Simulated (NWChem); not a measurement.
```json
[
 {"": "A", "SMILES": "[AlH2][SH]", "formula": "AlH3S", "geometry optimised at": "PBE0/def2-SVP"},
 {"": "B", "SMILES": "[OH][Sn][F]", "formula": "SnHOF, singlet", "geometry optimised at": "PBE0/def2-SVP"},
 {"": "C", "SMILES": "[C@H]([SiH2]F)([SiH3])F", "formula": "CH6F2Si2", "geometry optimised at": "PBE0/def2-SVP"},
 {"": "D", "SMILES": "F[SiH](F)F", "formula": "SiHF3", "geometry optimised at": "PBE0/def2-SVP"}
]
```

Rank by dipole moment, lowest first, as NWChem gives it at Hartree-Fock/def2-SVP; def2 core potentials past Kr. Flexible species stand in one conformer each, which need not be the lowest.

A (1.31 D), D (1.79 D), B (2.12 D), C (2.44 D)
